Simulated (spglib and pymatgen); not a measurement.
Simulated powder pattern, Co Kα, λ = 1.79026 Å (kinematic, ideal powder, no thermal factors, no anomalous dispersion; the 14 strongest lines at most, above 1 %, up to 2θ = 90°):

| 2θ (°) | I/Imax (%) |
|---|---|
| 29.48 | 1.7 |
| 32.26 | 1.3 |
| 45.36 | 2.6 |
| 46.10 | 1.7 |
| 47.87 | 100 |
| 47.88 | 1.4 |
| 48.59 | 2.0 |
| 52.02 | 21 |
| 57.10 | 13 |
| 57.78 | 1.2 |
| 58.35 | 13 |
| 80.87 | 9.6 |
| 81.94 | 9.6 |
| 86.10 | 7.3 |

**Question.** To which candidate does the pattern belong?
A) La7Pd3, P6₃mc (No. 186), a = b = 10.3554 Å, c = 6.6268 Å, α = β = 90.00°, γ = 120.00°
B) ZnS, P3m1 (No. 156), a = b = 3.8085 Å, c = 31.1364 Å, α = β = 90.00°, γ = 120.00°
C) Zn2Pd, Cmm2 (No. 35), a = 7.3450 Å, b = 7.4922 Å, c = 12.2475 Å, α = β = γ = 90.00°
D) ZnS, P3m1 (No. 156), a = b = 3.8083 Å, c = 43.6251 Å, α = β = 90.00°, γ = 120.00°

**Answer.** C, Zn2Pd, Cmm2 (No. 35), a = 7.3450 Å, b = 7.4922 Å, c = 12.2475 Å, α = β = γ = 90.00°

Other candidates: La7Pd3, DFT-relaxed, Materials Project mp-1105925; ZnS, DFT-relaxed, Materials Project mp-556392; ZnS, DFT-relaxed, Materials Project mp-557308.

Structure: Materials Project mp-1215714, relaxed with DFT. Analysis: spglib and pymatgen, 0.01 Å.
